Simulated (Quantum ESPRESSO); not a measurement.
Band energies of KTlO2

```
KTlO2
1.0
    1.72438     0.99557     6.05441
   -1.72438     0.99557     6.05441
    0.00000    -1.99114     6.05441
O K Tl
2 1 1
Direct
  0.73267   0.73267   0.73267
  0.26733   0.26733   0.26733
  0.50000   0.50000   0.50000
  0.00000   0.00000   0.00000
```

norm-conserving PBE (Quantum ESPRESSO, 84 Ry, scalar-relativistic); path ΓLB1,BZΓX,QFP1Z,LP; energies in eV from the valence-band maximum.

```csv
k (1/Å),point,band 13,band 14,band 15,band 16,band 17,band 18,band 19,band 20
0.00,Γ,-0.91,-0.91,-0.60,-0.12,-0.12,1.02,5.41,6.35
0.32,,-1.40,-1.09,-0.75,-0.48,-0.13,1.94,5.90,6.70
0.75,,-2.55,-1.69,-1.50,-0.39,-0.06,3.35,5.83,7.30
1.07,L,-3.30,-1.92,-1.68,-0.18,-0.02,3.79,5.46,6.84
1.51,,-2.75,-2.09,-1.84,-0.51,-0.29,4.01,6.77,7.66
1.74,B1,-2.44,-2.33,-2.11,-0.36,-0.30,4.10,7.28,7.65
1.74,B,-2.44,-2.33,-2.11,-0.36,-0.30,4.10,7.28,7.65
2.16,,-2.38,-2.06,-1.29,-0.31,-0.21,3.47,6.75,7.33
2.47,,-1.49,-1.30,-0.90,-0.69,-0.14,2.58,5.71,7.00
2.89,Z,-1.27,-1.02,-1.02,0.00,0.00,2.03,4.59,6.15
3.28,,-0.93,-0.93,-0.73,-0.10,-0.10,1.19,5.29,6.32
3.41,Γ,-0.91,-0.91,-0.60,-0.12,-0.12,1.02,5.41,6.35
3.72,,-1.40,-1.16,-0.71,-0.36,-0.21,1.93,5.92,6.67
4.03,,-1.87,-1.80,-1.03,-0.48,-0.47,3.14,6.45,7.41
4.45,,-2.38,-2.36,-1.77,-0.50,-0.38,3.95,6.89,7.80
4.65,X,-2.43,-2.29,-2.14,-0.41,-0.28,4.10,7.26,7.73
4.65,Q,-2.43,-2.29,-2.14,-0.41,-0.28,4.10,7.26,7.73
5.11,,-2.94,-1.86,-1.37,-0.47,-0.17,3.63,6.32,6.43
5.23,F,-2.98,-1.79,-1.31,-0.49,-0.17,3.57,6.24,6.35
5.23,P1,-3.08,-1.81,-1.38,-0.39,-0.14,3.61,5.91,6.68
5.31,,-3.05,-1.76,-1.33,-0.39,-0.16,3.55,5.98,6.75
5.64,,-2.19,-1.38,-0.98,-0.60,-0.19,2.97,6.11,7.16
5.89,,-1.32,-1.11,-0.96,-0.59,-0.12,2.38,5.37,6.68
6.22,Z,-1.27,-1.02,-1.02,0.00,0.00,2.03,4.59,6.15
6.22,L,-3.30,-1.92,-1.68,-0.18,-0.02,3.79,5.46,6.84
6.57,P,-3.08,-1.81,-1.38,-0.39,-0.14,3.61,5.91,6.68
```

The PBE gap is indirect, 1.02 eV, from Z to Γ; the smallest direct gap is 1.15 eV. Another valence extremum on the path lies within 0.02 eV, too close to call.

Spin-orbit coupling is left out; with 6p states at a band edge it can lower the gap by many tenths of an eV, most of a small gap.

Geometry relaxed with PBEsol.

The structure is a Materials Project entry; no match was found in the copy of COD used, and its stability was not checked.
